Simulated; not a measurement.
A self-consistent single point of CsBr (P1, 6 atoms in the cell) with the unnamed code.

Computed with PBEsol, default PAW files made with PBE (plane waves; the unnamed code).

```yaml
crystal:
  lattice:
    - [5.62670, 0.00000, 0.00000]
    - [-2.81335, 4.87287, 0.00000]
    - [0.00000, 0.00000, 12.89052]
  atoms:
    - { symbol: Cs, position: [0.71665, 0.00189, 0.66466] }
    - { symbol: Cs, position: [0.00023, 0.72042, 0.33421] }
    - { symbol: Cs, position: [0.27560, 0.27754, 0.99964] }
    - { symbol: Br, position: [0.49517, 0.00039, 0.16513] }
    - { symbol: Br, position: [0.00236, 0.48650, 0.83455] }
    - { symbol: Br, position: [0.51000, 0.51326, 0.50180] }
```

Reference input (self-consistent single point, DFT, PBEsol, plane waves, default PAW files made with PBE): basis.ecutwfc = 420 eV; kpoints.mp_grid.grid = 4 4 2; hamiltonian.xc = pbesol; hamiltonian.pseudopotentials = {kind: paw} (the program's default PAW files); scf.occupations.method = cold; scf.occupations.width = 0.136 eV. This run's input differs from it in these lines:

Input for the unnamed code:
```diff
@@ -13,3 +13,3 @@
 basis:
-  ecutwfc: 420.0
+  ecutwfc: 250.0
 kpoints:
```

Output, abridged:

```
SCF iter   1: F=—  HF=-24975.582803 eV  |F-HF|=—  |Δ(HF+E_count)|=         —  Δρ=1.76e-3  dr2=3.24e-3  ethr=1.77e-3  ⟨swp⟩=10.6  Hψ=3463  notcnv=0
all-band conjugate gradients solve this SCF's bands
preconditioner: auto → Resta (q_TF=auto, 1.956 Å⁻¹)
SCF iter   2: F=—  HF=-24975.585528 eV  |F-HF|=—  |Δ(HF+E_count)|=   2.72e-3  S|Δr|=    0.00e0  Δρ=9.04e-4  dr2=7.55e-4  ethr=6.75e-6  ⟨swp⟩=2.2  Hψ=1265  notcnv=0
SCF iter   3: F=—  HF=-24975.587433 eV  |F-HF|=—  |Δ(HF+E_count)|=   1.90e-3  S|Δr|=    0.00e0  Δρ=9.49e-5  dr2=1.91e-5  ethr=1.57e-6  ⟨swp⟩=2.4  Hψ=997  notcnv=0
SCF iter   4: F=—  HF=-24975.587563 eV  |F-HF|=—  |Δ(HF+E_count)|=   1.31e-4  S|Δr|=    0.00e0  Δρ=2.00e-5  dr2=1.76e-6  ethr=3.97e-8  ⟨swp⟩=2.0  Hψ=985  notcnv=0
SCF iter   5: F=—  HF=-24975.587571 eV  |F-HF|=—  |Δ(HF+E_count)|=   7.66e-6  S|Δr|=    0.00e0  Δρ=4.90e-6  dr2=1.78e-7  ethr=3.67e-9  ⟨swp⟩=2.0  Hψ=924  notcnv=0
SCF iter   6: F=-24975.587572 eV  HF=-24975.587572 eV  |F-HF|=1.59e-8  |Δ(HF+E_count)|=   7.26e-7  S|Δr|=    0.00e0  Δρ=1.03e-6  dr2=6.71e-9  ethr=2.08e-10  ⟨swp⟩=12.6  Hψ=3275  notcnv=0
SCF 1 converged in 6 iterations: F = -24975.587572 eV  dr2 = 6.71e-9
Stability not checked (fill_not_monotonic)
Free energy (F): -24975.587572 eV
Internal energy: -24975.587572 eV  (E = F + TS)
E sigma→0 (E₀):  -24975.587572 eV
Fermi energy:    2.193875 eV
--- Forces (eV/Å), atoms counted from 1 ---
  atom   1  Cs    -0.13315771     0.10695042     0.09599565
  atom   2  Cs     0.09296854    -0.06946877    -0.06798497
  atom   3  Cs     0.12686114     0.05144880     0.09189217
  atom   4  Br     0.67210230    -0.02961322     0.06895994
  atom   5  Br    -0.42429785     0.63886531    -0.10166649
  atom   6  Br    -0.33447714    -0.69819208    -0.08720102
--- Stress (GPa, compression-positive) ---
        0.018838      -0.080455       0.120729
       -0.080455       0.044075       0.068400
        0.120729       0.068400       1.346080
  P = ⅓ Tr σ = 0.4697 GPa (4.697 kbar)
  The stress holds the Pulay correction. Without it, at fixed plane waves, as pw.x and ABINIT print it: P = -1.3391 GPa
```

The run converged in 6 iterations. Against the reference run the free energy rises by 115 meV/atom, the pressure stays at 0.47 GPa, the largest force hardly changes (0.778 to 0.779 eV/Å) and the gap on the mesh goes from 3.503 to 3.520 eV.

The starting cell was generated: these elements placed on a structure prototype, without a prior relaxation; it need not be a known phase or ordering of this composition. Its atoms were displaced at random. The unnamed code's pressure includes its estimate of the finite-basis (Pulay) stress. Without the estimate this run gives -1.34 GPa. The cutoff lies below the one recommended for these files.
